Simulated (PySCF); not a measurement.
These are PySCF 2.14.0 with TPSSh-D3(BJ)/def2-TZVP // PBE-D3(BJ)/def2-SVP values and carry that method's errors. Gas-phase values, no solvent. One relaxed conformer stands for a flexible species; it need not be the lowest. 

Reference species: [Sc(N(CH3)2)2(Br)] (neutral, multiplicity 1).

| Quantity | Value |
|---|---|
| coordination number | 5 |
| LUMO | -1.94 eV |

Changed species: [Sc(N(CH3)2)(Br)2] (2 of 3 N(CH3)2 replaced by Br; the reference has 1 of 3 N(CH3)2 replaced by Br).

Task: Predict the effect on the coordination number and LUMO.

Result: the coordination number hardly moves; the LUMO falls by 0.81 eV, to -2.75 eV.
